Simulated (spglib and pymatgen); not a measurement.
**CoGeTe structure problem**

An unreduced description of a crystal follows.

```
CoGeTe
1.0
   -6.16585    -6.20896     0.00000
   -6.16585    -6.20896    11.11329
   -6.16585     0.00000    11.11329
Co Ge Te
8 8 8
Direct
  0.89833   0.59322   0.65797
  0.17577   0.81578   0.15741
  0.67633   0.81522   0.15797
  0.89777   0.37352   0.37767
  0.17633   0.59496   0.87823
  0.39833   0.37296   0.37823
  0.67577   0.59552   0.87767
  0.39777   0.59378   0.65741
  0.51874   0.13696   0.15673
  0.69236   0.46334   0.83035
  0.05536   0.05178   0.37891
  0.88174   0.72540   0.70529
  0.01874   0.58840   0.20529
  0.38174   0.27396   0.65673
  0.55536   0.60034   0.33035
  0.19236   0.91478   0.87891
  0.73005   0.14143   0.89596
  0.08045   0.79103   0.39596
  0.49365   0.39771   0.13968
  0.84405   0.04731   0.63968
  0.99365   0.37783   0.65956
  0.58045   0.81091   0.87608
  0.23005   0.16131   0.37608
  0.34405   0.02743   0.15956
```

Task: What is the symmetry of this crystal? Give space group, standard cell and sites.

Result: Orthorhombic, point group mmm, Pearson symbol oP24; the primitive cell holds 24 atoms. Sites, in one of the equivalent choices of origin:

Space group Pbca (No. 61); a = 6.1658 Å, b = 6.2090 Å, c = 11.1133 Å, α = β = γ = 90.00°

| atom | site | symmetry | x | y | z |
|---|---|---|---|---|---|
| Co | 8c | 1 | 0.0003 | 0.1101 | 0.3890 |
| Ge | 8c | 1 | 0.1632 | 0.2743 | 0.0685 |
| Te | 8c | 1 | 0.1182 | 0.4901 | 0.3248 |

Coordinates from mp-3715 of the Materials Project (computed, not measured). (spglib and pymatgen; tolerance 0.01 Å.)
